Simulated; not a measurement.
# Input and output of a self-consistent single point for a sheet of PtS2 (3 atoms in the cell) (unnamed code)

Method of the run: revPBE, PAW files made with PBE (plane waves; the unnamed code).

Input as run:

Input for a build of the unnamed code from before 0.2:
```yaml
crystal:
  lattice:
    - [3.403485, 0.000000, 0.000000]
    - [-1.701743, 2.947504, 0.000000]
    - [0.000000, 0.000000, 16.792624]
  atoms:
    - { symbol: Pt, position_ang: [0.000000, 0.000000, 8.396312] }
    - { symbol: S, position_ang: [-0.000002, 1.965004, 9.792619] }
    - { symbol: S, position_ang: [1.701744, 0.982500, 7.000005] }
basis:
  ecutwfc: 420.0
kpoints:
  mp_grid: { grid: [9, 9, 1] }
hamiltonian:
  xc: revpbe
  pseudopotentials: { paw: { folder: ./paw }, kind: paw }
scf:
  occupations: { method: fermi_dirac, width: 0.136 }
output:
  forces: true
  eigenvalues: true
  stress: true
```

Output (repeated stretches shortened):

```
WARN the atoms were moved onto the symmetric positions of the space group found under crystal.symmetry.tolerance 1.0e-5 (fractional …
WARN dft: RAYON_NUM_THREADS=1 ignored (pool sized by the plan → 1); use --threads N
scf.n_bands auto-derived: 20 (N_el = 30.0; filled up to band 15; 19 by the electrons, moments and atoms)
Pseudopotentials: kind: paw
Pseudopotential: Pt, paw, valence charge 18
Pseudopotential: S, paw, valence charge 6
Crystal: 3 atoms, lattice volume = 168.460 Å³
Basis set: ecut = 420 eV, 3321 PW (Γ), exchange–correlation on 48×48×240 points (8 copies of the dense FFT grid, shifted against one another)
Bands: 20, of which v1, the nominal top of the filled ones, is band 15 counted from 1 (14 counted from 0)
Symmetry: 12 space group operations
Space group: P-3m1 (ITA 164), of the structure as read, at distance tolerance 5.5e-5 Å
k-points: 12 of 81
PAW frozen core: Pt, regenerated for the run's functional, and the local potential with it
PAW frozen core: S, regenerated for the run's functional, and the local potential with it
Initial density: superposition of atomic densities (neutral atoms: chi_scale 0, normalization atom)
Initial wavefunctions: pseudopotential atomic-orbital guess
Eigensolver: davidson
Functional: x = revpbe(κ = 1.245, μ = 0.2195149727645171), c = pbe(β = 0.06672455060314922)
SCF iter   1: F=—  HF=-14345.799426 eV  |F-HF|=—  |Δ(HF+E_count)|=         —  Δρ=5.75e-2  dr2=6.74e0  ethr=3.10e-3  ⟨swp⟩=10.1  Hψ=1716  notcnv=0
all-band conjugate gradients solve this SCF's bands
preconditioner: auto → none
SCF iter   2: F=—  HF=-14347.212954 eV  |F-HF|=—  |Δ(HF+E_count)|=    1.41e0  Δρ=5.92e-2  dr2=1.36e1  ethr=3.10e-3  ⟨swp⟩=4.6  Hψ=812  notcnv=0
preconditioner: auto → LDOS
SCF iter   3: F=—  HF=-14344.742856 eV  |F-HF|=—  |Δ(HF+E_count)|=    2.47e0  Δρ=1.79e-2  dr2=9.20e-1  ethr=3.10e-3  ⟨swp⟩=4.9  Hψ=721  notcnv=0
SCF iter   4: F=—  HF=-14344.584897 eV  |F-HF|=—  |Δ(HF+E_count)|=   1.58e-1  Δρ=3.65e-3  dr2=2.35e-2  ethr=3.07e-3  ⟨swp⟩=2.8  Hψ=472  notcnv=0
SCF iter   5: F=—  HF=-14344.580402 eV  |F-HF|=—  |Δ(HF+E_count)|=   4.50e-3  Δρ=7.76e-4  dr2=2.13e-3  ethr=7.82e-5  ⟨swp⟩=2.3  Hψ=399  notcnv=0
SCF iter   6: F=—  HF=-14344.579997 eV  |F-HF|=—  |Δ(HF+E_count)|=   4.05e-4  Δρ=9.80e-5  dr2=9.91e-6  ethr=7.11e-6  ⟨swp⟩=2.3  Hψ=369  notcnv=0
SCF iter   7: F=—  HF=-14344.579968 eV  |F-HF|=—  |Δ(HF+E_count)|=   2.92e-5  Δρ=4.06e-5  dr2=3.79e-6  ethr=3.30e-8  ⟨swp⟩=3.2  Hψ=536  notcnv=0
SCF iter   8: F=-14344.579968 eV  HF=-14344.579968 eV  |F-HF|=3.61e-8  |Δ(HF+E_count)|=   4.19e-8  Δρ=4.78e-6  dr2=7.05e-8  ethr=3.33e-10  ⟨swp⟩=10.3  Hψ=1662  notcnv=0
SCF 1 converged in 8 iterations: F = -14344.579968 eV  dr2 = 7.05e-8
SCF converged after 8 iterations
Free energy (F): -14344.579968 eV
Harris-Foulkes:  -14344.579968 eV  (|F-HF|=3.61e-8)
Internal energy: -14344.575868 eV  (E = F + TS)
E sigma→0 (E₀):  -14344.577918 eV
Entropy (-TS):   -0.004100 eV (-1.367 meV/atom)
Fermi energy:    0.092556 eV
--- Per-component energies (eV) ---
  E_band       = -640.695336
  E_kinetic    = 804.966968
  E_local      = -16551.039807  (includes V_loc(G=0)·N_el)
  E_nonlocal   = 270.781745
  E_hartree    = 7802.497792
  E_xc         = -409.538097
  E_vxc        = -435.253303  (∫ρ·V_xc dr)
  E_paw        = -10714.753596  (= ΣΔE_a)
  E_vpaw       = -335.128203  (= ΣTr[D̂ρ^β])
  E_aug_tail   = 0.001136  (compensation charges beyond the density's cutoff)
  E_ewald      = 4452.590023
  E_core_change = -0.082032  (= ΣΔE_core)
  E_smearing   = -0.004100  (= −TS)
  E_closure    = 0.000000  (closes the sum)
  Σ components = -14344.579968   (vs F -14344.579968, Δ=0.00e0)
--- Forces (eV/Å), atoms counted from 1 ---
  atom   1  Pt    -0.00000000     0.00000000     0.00000000
  atom   2  S      0.00000000    -0.00000000    -0.71454663
  atom   3  S     -0.00000000     0.00000000     0.71454663
  max |Σ_I F_I| component: 2.31e-18 eV/Å
--- Stress (GPa, compression-positive) ---
        2.516931      -0.000000      -0.000000
       -0.000000       2.516931       0.000000
       -0.000000       0.000000      -1.897729
  P = ⅓ Tr σ = 1.0454 GPa (10.454 kbar)
  The stress holds the Pulay correction. Without it, at fixed plane waves, as pw.x and ABINIT print it: P = 1.0317 GPa
--- Band table (eV; the first three rows and the last of 12) ---
  k-point 0: bands = ["-99.3450", "-53.5500", "-53.4402", "-53.4402", "-14.7982", "-13.0660", "-6.4362", "-5.8485", "-5.8485", "-3.6010", "-3.6010", "-2.1490", "-1.9911", "-0.7277", "-0.7277", "2.2294", "2.2294", "4.4430", "4.9722", "5.6720"]
  k-point 1: bands = ["-99.3449", "-53.5495", "-53.4443", "-53.4412", "-14.6327", "-13.0528", "-6.2641", "-5.9367", "-5.7668", "-3.8586", "-3.7041", "-2.4761", "-1.7627", "-0.7966", "-0.6620", "1.5892", "2.0647", "4.7592", "5.1877", "5.9964"]
  k-point 2: bands = ["-99.3446", "-53.5481", "-53.4546", "-53.4439", "-14.1761", "-13.0180", "-6.1101", "-5.7190", "-5.6121", "-4.7464", "-3.7894", "-2.9298", "-1.6164", "-0.9423", "-0.7357", "0.9309", "1.8571", "5.4755", "5.7151", "6.2805"]
  k-point 11: bands = ["-99.3440", "-53.5448", "-53.4647", "-53.4647", "-12.8238", "-12.8238", "-6.1053", "-5.9651", "-5.9651", "-4.3865", "-4.3865", "-3.4519", "-2.8718", "-1.4012", "-1.4012", "1.2519", "1.2519", "5.4979", "7.7736", "7.7736"]
```

The run converged in 8 iterations.

The starting cell was generated: these elements placed on a structure prototype, without a prior relaxation; it need not be a known phase or ordering of this composition. Its lattice was rescaled in the plane by a random factor within 2.5 % of one. Spin-orbit coupling is off.
